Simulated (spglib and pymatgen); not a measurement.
An unreduced description of a crystal follows.

```cif
data_NaPd3
_chemical_formula_sum 'Na1 Pd3'
_space_group_name_H-M_alt 'P 1'
_space_group_IT_number 1
_cell_length_a 3.95993
_cell_length_b 8.02127
_cell_length_c 4.89139
_cell_angle_alpha 34.921
_cell_angle_beta 66.122
_cell_angle_gamma 90.000
loop_
_space_group_symop_operation_xyz
  'x, y, z'
loop_
_atom_site_label
_atom_site_type_symbol
_atom_site_fract_x
_atom_site_fract_y
_atom_site_fract_z
_atom_site_occupancy
Na1 Na 0.06925 0.66738 0.82947 1
Pd1 Pd 0.56925 0.41738 0.82947 1
Pd2 Pd 0.56925 0.91738 0.82947 1
Pd3 Pd 0.06925 0.16738 0.82947 1
```

Reduce this cell to its standard setting and name the space group.

Tetragonal, point group 4/mmm, Pearson symbol tI8; the primitive cell holds 4 atoms. Sites, in one of the equivalent choices of origin:

Space group I4/mmm (No. 139); a = 3.9599 Å, b = 3.9599 Å, c = 8.0213 Å, α = 90.00°, β = 90.00°, γ = 90.00°

| atom | site | symmetry | x | y | z |
|---|---|---|---|---|---|
| Na | 2a | 4/mmm | 0.0000 | 0.0000 | 0.0000 |
| Pd | 4d | -4m2 | 0.0000 | 0.5000 | 0.2500 |
| Pd | 2b | 4/mmm | 0.0000 | 0.0000 | 0.5000 |

The structure is the DFT-relaxed one (GGA, GGA+U or r2SCAN) of Materials Project entry mp-976971. Worked out with spglib and pymatgen to 0.01 Å.
